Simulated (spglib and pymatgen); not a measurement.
## Ba₂YGaTe₅: one structure

Ba2YGaTe5: orthorhombic, a = 4.4998 Å, b = 20.4623 Å, c = 14.3102 Å, α = 90.00°, β = 90.00°, γ = 90.00°.

**Question.** Give the spacings of the planes (102) and (122) and the angle between them.

**Answer.** d(102) = 3.809 Å, d(122) = 3.570 Å, angle between normals 20.4°; both lie in the zone [-2 0 1].

**Question.** Give the spacings of the planes (201) and (3 0 -1) and the angle between them.

**Answer.** d(201) = 2.223 Å, d(3 0 -1) = 1.492 Å, angle between normals 14.9°; both lie in the zone [010].

**Question.** Give the spacings of the planes (131) and (110) and the angle between them.

**Answer.** d(131) = 3.633 Å, d(110) = 4.395 Å, angle between normals 25.5°; both lie in the zone [-1 1 -2].

Coordinates from mp-1189739 of the Materials Project (computed, not measured). By spglib and pymatgen, symprec 0.01 Å.
